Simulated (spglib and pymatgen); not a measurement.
AlV2: orthorhombic, a = 3.1695 Å, b = 4.1410 Å, c = 12.6429 Å, α = 90.00°, β = 90.00°, γ = 90.00°.

Question: Compute d for (322) and (0 1 -1) and their interplanar angle.

Answer: d(322) = 0.931 Å, d(0 1 -1) = 3.935 Å, angle between normals 67.6°; both lie in the zone [-4 3 3].

Question: Give the spacings of the planes (2 3 -1) and (3 0 -1) and the angle between them.

Answer: d(2 3 -1) = 1.037 Å, d(3 0 -1) = 1.053 Å, angle between normals 48.8°; both lie in the zone [-3 -1 -9].

Question: Give the spacings of the planes (-2 1 3) and (310) and the angle between them.

Answer: d(-2 1 3) = 1.396 Å, d(310) = 1.024 Å, angle between normals 140.4°; both lie in the zone [-3 9 -5].

Coordinates from mp-1228006 of the Materials Project (computed, not measured). By spglib and pymatgen, symprec 0.01 Å.
